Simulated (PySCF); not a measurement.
Gas-phase reaction: 2 C2H6 ⇌ C4H8 (isobutene) + 2 H2

Energies from PySCF, thermal terms from the rigid-rotor harmonic-oscillator model, ideal gas at 1 bar. 'Table' is the NASA 1993 thermochemical table (part measured, part estimated). † marks an energy on the PBE0/def2-TZVP geometry and frequencies. All species are closed-shell singlets.

BLYP/def2-TZVP† gives ΔH°(298 K) = 141.7 kJ.

Task: What does M06-2X/def2-TZVP† give, and where does the table lie?

Result: M06-2X/def2-TZVP†: 152.3 kJ. Table: 150.6 kJ.
